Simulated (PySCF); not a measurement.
(Z)-4-aminobut-2-enenitrile (C4H6N2), SMILES N#C/C=C\CN.

Geometry: B3LYP-D3(BJ)/def2-SVP. Other conformers were not sampled.

Calculation: B3LYP/def2-TZVP (PySCF).

The total energy is -265.60470 hartree. The highest occupied level is -7.24 eV and the lowest empty level comes out as -1.72 eV. The orbital gap comes out as 5.52 eV and the dipole moment comes out as 3.26 D. The quadrupole, principal values (traceless, Buckingham form, about the centre of nuclear charge) comes out as -18.87, 4.63, 14.24 D·Å, the mean static polarisability comes out as 61.7 bohr³ (9.14 Å³) and the polarisability, principal values is 43.2, 56.8, 85.2 bohr³.
